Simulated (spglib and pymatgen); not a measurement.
Simulated powder pattern, Co Kα, λ = 1.79026 Å (kinematic, ideal powder, no thermal factors, no anomalous dispersion; the 14 strongest lines at most, above 1 %, up to 2θ = 90°):

| 2θ (°) | I/Imax (%) |
|---|---|
| 20.86 | 100 |
| 28.05 | 51 |
| 29.67 | 11 |
| 31.81 | 12 |
| 41.28 | 67 |
| 42.45 | 18 |
| 47.76 | 15 |
| 51.66 | 24 |
| 53.43 | 14 |
| 60.71 | 12 |
| 66.48 | 8.2 |
| 69.01 | 11 |
| 70.51 | 8.2 |
| 84.49 | 8.0 |

Which structure gives this pattern?
(A) Ca(BH4)2, P-4 (No. 81), a = b = 6.9926 Å, c = 4.3505 Å, α = β = γ = 90.00°
(B) Ca(BH4)2, Fddd, origin choice 1 (No. 70), a = 7.5024 Å, b = 8.7897 Å, c = 13.1781 Å, α = β = γ = 90.00°
(C) Ca(BH4)2, Fdd2 (No. 43), a = 7.6815 Å, b = 13.1081 Å, c = 8.7069 Å, α = β = γ = 90.00°

A, Ca(BH4)2, P-4 (No. 81), a = b = 6.9926 Å, c = 4.3505 Å, α = β = γ = 90.00°

Other candidates: Ca(BH4)2, DFT-relaxed, Materials Project mp-1190619; Ca(BH4)2, DFT-relaxed, Materials Project mp-1191021.

The structure is the DFT-relaxed one (GGA, GGA+U or r2SCAN) of Materials Project entry mp-1191012. Worked out with spglib and pymatgen to 0.01 Å.
